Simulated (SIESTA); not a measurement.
A self-consistent single point of NaPbF₃ (Pnma, 20 atoms in the cell) with SIESTA.

Method of the run: GGA PBE with spin-orbit coupling, numerical atomic orbitals TZP, PseudoDojo PBE fully relativistic norm-conserving potentials (rewritten from UPF to PSML) run with SIESTA.

```
CELL_PARAMETERS angstrom
      6.34168     0.00000     0.00000
      0.00000     8.94811     0.00000
      0.00000     0.00000     6.32052
ATOMIC_POSITIONS crystal
  Na 0.48770 0.25000 0.99160
  Na 0.98770 0.25000 0.50840
  Na 0.51230 0.75000 0.00840
  Na 0.01230 0.75000 0.49160
  Pb 0.00000 0.00000 0.00000
  Pb 0.50000 0.50000 0.50000
  Pb 0.00000 0.50000 0.00000
  Pb 0.50000 0.00000 0.50000
  F  0.03130 0.25000 0.05860
  F  0.53130 0.25000 0.44140
  F  0.96870 0.75000 0.94140
  F  0.46870 0.75000 0.55860
  F  0.28800 0.53700 0.21300
  F  0.78800 0.96300 0.28700
  F  0.71200 0.03700 0.78700
  F  0.21200 0.46300 0.71300
  F  0.71200 0.46300 0.78700
  F  0.21200 0.03700 0.71300
  F  0.28800 0.96300 0.21300
  F  0.78800 0.53700 0.28700
```

Reference input (self-consistent single point, DFT, GGA PBE, numerical atomic orbitals TZP, PseudoDojo PBE standard norm-conserving potentials (rewritten from UPF to PSML)): XC.functional = GGA; XC.authors = PBE; potentials = PseudoDojo PBE standard; PAO.BasisSize = TZP; PAO.EnergyShift = 0.005 Ry; MeshCutoff = 400 Ry; kgrid.MonkhorstPack = 3 2 3; OccupationFunction = FD; ElectronicTemperature = 100 meV; MaxSCFIterations = 150; SCF.Mixer.Method = Pulay; SCF.Mixer.Weight = 0.25. This run's input differs from it in these lines:

```diff
@@ -1,2 +1,2 @@
-# files in the folder: Na.psml Pb.psml F.psml (PseudoDojo PBE standard)
+# files in the folder: Na.psml Pb.psml F.psml (PseudoDojo PBE fully relativistic)
 SystemName  NaPbF3
@@ -53,2 +53,25 @@
 ElectronicTemperature        100.0 meV
+Spin                         spin-orbit
+%block DM.InitSpin
+  1 0.00 0.00 0.00
+  2 0.00 0.00 0.00
+  3 0.00 0.00 0.00
+  4 0.00 0.00 0.00
+  5 0.00 0.00 0.00
+  6 0.00 0.00 0.00
+  7 0.00 0.00 0.00
+  8 0.00 0.00 0.00
+  9 0.00 0.00 0.00
+  10 0.00 0.00 0.00
+  11 0.00 0.00 0.00
+  12 0.00 0.00 0.00
+  13 0.00 0.00 0.00
+  14 0.00 0.00 0.00
+  15 0.00 0.00 0.00
+  16 0.00 0.00 0.00
+  17 0.00 0.00 0.00
+  18 0.00 0.00 0.00
+  19 0.00 0.00 0.00
+  20 0.00 0.00 0.00
+%endblock DM.InitSpin
```

Output (repeated stretches shortened):

```
        iscf     Eharris(eV)        E_KS(eV)     FreeEng(eV)     dDmax    Ef(eV) dHmax(eV)
   scf:    1   -20665.109850   -20669.373132   -20669.373137  0.435697 -3.946274  6.870118
     spin moment: {S} , |S| = {   -0.00000    0.00000    0.00000 }     0.00000
   scf:    2   -20684.008741   -20678.223842   -20678.223871  0.077997 -3.458727  2.343635
     spin moment: {S} , |S| = {    0.00000    0.00000    0.00000 }     0.00000
   scf:    3   -20679.522475   -20679.372048   -20679.372119  0.043582 -3.184113  1.088673
     spin moment: {S} , |S| = {    0.00000   -0.00000    0.00000 }     0.00000
   [... lines left out ...]
     spin moment: {S} , |S| = {    0.00000   -0.00000    0.00000 }     0.00000
   scf:    8   -20679.413586   -20679.418503   -20679.418550  0.001667 -3.135088  0.006573
     spin moment: {S} , |S| = {    0.00000   -0.00000   -0.00000 }     0.00000
   scf:    9   -20679.418055   -20679.418511   -20679.418559  0.000149 -3.134096  0.000112
     spin moment: {S} , |S| = {   -0.00000    0.00000    0.00000 }     0.00000
   scf:   10   -20679.418514   -20679.418511   -20679.418559  0.000005 -3.134087  0.000074
     spin moment: {S} , |S| = {   -0.00000   -0.00000   -0.00000 }     0.00000
SCF Convergence by DM+H criterion
max |DM_out - DM_in|         :     0.0000051918
max |H_out - H_in|      (eV) :     0.0000737892
SCF cycle converged after 10 iterations

Using DM_out to compute the final energy and forces

siesta: E_KS(eV) =           -20679.4185

siesta: E_KS - E_eggbox =    -20679.4185

siesta: Atomic forces (eV/Ang):
     1   -0.021388    0.000000   -0.109546
     2   -0.021388   -0.000000    0.109546
     3    0.021388   -0.000000    0.109546
   [... 17 lines left out ...]
   Tot   -0.000000   -0.000000   -0.000000
   Max    0.848031
   Res    0.417483    sqrt( Sum f_i^2 / 3N )
   Max    0.848031    constrained

Stress tensor Voigt[x,y,z,yz,xz,xy] (kbar):     -101.44     -111.09     -102.58        0.00       -0.00       -0.00
(Free)E + p*V (eV/cell)   -20655.9048
Target enthalpy (eV/cell)   -20679.4186

   [... lines left out ...]
siesta: FreeEng =    -20679.418559
   [... lines left out ...]
siesta:    -0.063317   -0.000000   -0.000000
siesta:    -0.000000   -0.069338    0.000000
siesta:    -0.000000    0.000000   -0.064023

siesta: Cell volume =        358.664408 Ang**3

siesta: Pressure (static):
siesta:                Solid            Molecule  Units
siesta:           0.00071403          0.00086420  Ry/Bohr**3
siesta:           0.06555921          0.07934733  eV/Ang**3
siesta:         105.03742796        127.12843084  kBar
```

The run converged in 10 iterations. Against the reference run the pressure hardly changes (10.42 to 10.50 GPa), the largest force moves little (0.932 to 0.934 eV/Å) and the gap on the mesh goes from 1.988 to 1.860 eV.

The starting cell was generated: these elements placed on a structure prototype, without a prior relaxation; it need not be a known phase or ordering of this composition. Values carry the incompleteness of an atom-centred basis. With a pressure of about 11 GPa the cell is away from its equilibrium volume at this level.

Cost on one core of a shared machine: roughly 8 min.
